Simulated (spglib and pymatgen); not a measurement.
## Ca(PRu)2: one structure

```cif
data_Ca2P4Ru4
_chemical_formula_sum 'Ca2 P4 Ru4'
_space_group_name_H-M_alt 'I4/mmm'
_space_group_IT_number 139
_space_group_name_Hall '-I 4 2'
_cell_length_a 4.04660
_cell_length_b 4.04660
_cell_length_c 9.92734
_cell_angle_alpha 90.000
_cell_angle_beta 90.000
_cell_angle_gamma 90.000
loop_
_atom_site_label
_atom_site_type_symbol
_atom_site_symmetry_multiplicity
_atom_site_Wyckoff_symbol
_atom_site_fract_x
_atom_site_fract_y
_atom_site_fract_z
_atom_site_occupancy
Ca1 Ca 2 a 0.00000 0.00000 0.00000 1
P1 P 4 e 0.00000 0.00000 0.36429 1
Ru1 Ru 4 d 0.00000 0.50000 0.25000 1
```

Question: Compute the powder pattern for Cu Kα1 radiation (λ = 1.54056 Å).

Answer: Simulated powder pattern, Cu Kα1, λ = 1.54056 Å (kinematic, ideal powder, no thermal factors, no anomalous dispersion; the 30 strongest lines at most, above 1 %, up to 2θ = 90°):

| 2θ (°) | I/Imax (%) | hkl |
|---|---|---|
| 17.85 | 77 | (002) |
| 31.23 | 14 | (110) |
| 35.00 | 16 | (103) |
| 36.16 | 16 | (004) |
| 36.21 | 100 | (112) |
| 44.75 | 44 | (200) |
| 48.52 | 36 | (114) |
| 48.55 | 22 | (202) |
| 51.21 | 2.7 | (105) |
| 55.49 | 2.4 | (006) |
| 58.04 | 6.7 | (213) |
| 58.84 | 14 | (204) |
| 65.07 | 21 | (116) |
| 65.15 | 14 | (220) |
| 68.16 | 7.8 | (222) |
| 70.33 | 2.0 | (215) |
| 73.94 | 4.1 | (206) |
| 74.02 | 2.3 | (310) |
| 76.15 | 1.5 | (303) |
| 76.74 | 4.0 | (008) |
| 76.84 | 6.3 | (224) |
| 76.87 | 20 | (312) |
| 85.16 | 1.9 | (118) |
| 85.26 | 14 | (314) |

The structure is the DFT-relaxed one (GGA, GGA+U or r2SCAN) of Materials Project entry mp-5157. Worked out with spglib and pymatgen to 0.01 Å.
